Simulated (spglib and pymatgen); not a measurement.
```cif
data_Ba4In8Pt4
_chemical_formula_sum 'Ba4 In8 Pt4'
_space_group_name_H-M_alt 'Cmcm'
_space_group_IT_number 63
_space_group_name_Hall '-C 2c 2'
_cell_length_a 4.52735
_cell_length_b 12.00516
_cell_length_c 8.07343
_cell_angle_alpha 90.000
_cell_angle_beta 90.000
_cell_angle_gamma 90.000
loop_
_space_group_symop_operation_xyz
  'x, y, z'
  '-x, -y, -z'
  '-x, -y, z+1/2'
  'x, y, -z+1/2'
  'x, -y, -z'
  '-x, y, z'
  '-x, y, -z+1/2'
  'x, -y, z+1/2'
  'x+1/2, y+1/2, z'
  '-x+1/2, -y+1/2, -z'
  '-x+1/2, -y+1/2, z+1/2'
  'x+1/2, y+1/2, -z+1/2'
  'x+1/2, -y+1/2, -z'
  '-x+1/2, y+1/2, z'
  '-x+1/2, y+1/2, -z+1/2'
  'x+1/2, -y+1/2, z+1/2'
loop_
_atom_site_label
_atom_site_type_symbol
_atom_site_symmetry_multiplicity
_atom_site_Wyckoff_symbol
_atom_site_fract_x
_atom_site_fract_y
_atom_site_fract_z
_atom_site_occupancy
Ba1 Ba 4 c 0.00000 0.04948 0.75000 1
In1 In 8 f 0.00000 0.66770 0.05717 1
Pt1 Pt 4 c 0.00000 0.22521 0.25000 1
```

Task: What layers does a cut along (001) meet, and what is the surface unit cell?

Result: Surface mesh 4.527 Å × 6.415 Å, angle 110.7°, area 27.18 Å². The stacking repeats (up to a lateral shift) every 8.073 Å. Layers (atoms within 0.1 Å grouped), per mesh:

| layer | height (Å) | atoms | gap to next (Å) |
|---|---|---|---|
| 1 | 0.00 | Ba Pt | 1.56 |
| 2 | 1.56 | In | 0.92 |
| 3 | 2.48 | In | 1.56 |
| 4 | 4.04 | Ba Pt | 1.56 |
| 5 | 5.59 | In | 0.92 |
| 6 | 6.52 | In | 1.56 |

The structure is the DFT-relaxed one (GGA, GGA+U or r2SCAN) of Materials Project entry mp-21032. (spglib and pymatgen; tolerance 0.01 Å.)
